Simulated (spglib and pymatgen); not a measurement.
Space group Im-3 (No. 204); a = 9.7549 Å, b = 9.7549 Å, c = 9.7549 Å, α = 90.00°, β = 90.00°, γ = 90.00°

```json
[
 {"atom": "Y", "site": "24g", "symmetry": "m..", "x": "0.0000", "y": "0.3053", "z": "0.1894"},
 {"atom": "Ni", "site": "12e", "symmetry": "mm2..", "x": "0.0000", "y": "0.1196", "z": "0.5000"},
 {"atom": "Pb", "site": "2a", "symmetry": "m-3.", "x": "0.0000", "y": "0.0000", "z": "0.0000"}
]
```

Q: Describe the stacking of atomic layers parallel to (110) and the surface mesh of an ideal cut.

A: Surface mesh 8.448 Å × 8.448 Å, angle 109.5°, area 67.29 Å². The stacking repeats (up to a lateral shift) every 6.898 Å. Layers (atoms within 0.1 Å grouped), per mesh:

```csv
layer,height (Å),atoms,gap to next (Å)
1,0.01,Y Ni,0.49
2,0.51,Y2,0.80
3,1.31,Y2,0.52
4,1.82,Ni,0.83
5,2.65,Y2 Ni2,0.83
6,3.47,Ni,0.52
7,3.99,Y2,0.80
8,4.79,Y2,0.49
9,5.29,Ni Y,0.81
10,6.10,Pb,0.81
```

The structure is the DFT-relaxed one (GGA, GGA+U or r2SCAN) of Materials Project entry mp-600480. Analysis: spglib and pymatgen, 0.01 Å.
